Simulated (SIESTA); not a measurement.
SIESTA 5.4.2, DFT, PBE, numerical atomic orbitals DZP, PseudoDojo PBE standard norm-conserving (rewritten from UPF to PSML): Cs2NaYBr6 (from the phase in space group 225, mp-571467) (NaBr6YCs2), 10 atoms. Basis and mesh were picked for this test and aren't claimed converged.

- cell = 8.14, 8.14, 8.14 Å; 60, 60, 60°
- task = scf
- k mesh = 4×4×4
- PAO.BasisSize = DZP
- PAO.EnergyShift = 0.01 Ry
- MeshCutoff = 300 Ry
- ElectronicTemperature = 300 K
- MaxSCFIterations = 200
- SCF.DM.Tolerance = 0.0001
- Diag.ParallelOverK = true
- SolutionMethod = diagon (default)
- Diag.Algorithm = Divide-and-Conquer (default)
- SCF.H.Tolerance = 0.001 eV (default)
- k-points = 44
- basis orbitals = 124
- electrons = 80
- real-space mesh = 72×72×72

Settings of this run: SCF.Mixer.Method = linear, SCF.Mixer.Weight = 0.25, SCF.Mixer.History = 6, SCF.Mixer.Restart = 0, SCF.Mix = Hamiltonian; 2 ranks.

```
iteration  FreeEng (eV)     dDmax  dHmax (eV)
---------  ------------  --------  ----------
1          -6206.824788  1.697143    5.456679
2          -6207.561607  0.047364    2.264304
3          -6207.719099  0.029760    1.573901
4          -6207.770547  0.019219    1.085400
5          -6207.789854  0.012630    0.745252
6          -6207.797608  0.008397    0.514498
7          -6207.800887  0.005628    0.357345
8          -6207.802327  0.003793    0.249422
9          -6207.802976  0.002567    0.174745
10         -6207.803275  0.001743    0.122763
11         -6207.803414  0.001186    0.086416
12         -6207.803480  0.000809    0.060918
13         -6207.803511  0.000553    0.042988
14         -6207.803527  0.000378    0.030359
15         -6207.803534  0.000259    0.021453
16         -6207.803537  0.000178    0.015166
17         -6207.803539  0.000122    0.010726
18         -6207.803540  0.000084    0.007588
19         -6207.803540  0.000058    0.005370
20         -6207.803541  0.000040    0.003802
21         -6207.803541  0.000028    0.002692
22         -6207.803541  0.000022    0.001907
23         -6207.803541  0.000017    0.001352
24         -6207.803541  0.000013    0.000958
```

It converged after 24 SCF iterations.

**Question.** Which change of one setting makes this cycle converge in far fewer steps?

**Answer.** One answer among several that fit: SCF.Mixer.Method = Pulay (10 SCF iterations) or SCF.Mixer.Method = Broyden (10 SCF iterations), all else kept. With more settings changed, the fewest of all runs of this system: SCF.Mixer.Method = Pulay, SCF.Mixer.Weight = 0.8 (7). The first change moves the result by: energy equal as printed, forces (largest component) 0.030 meV/Å, pressure under 0.001 GPa. Counts are of single runs.
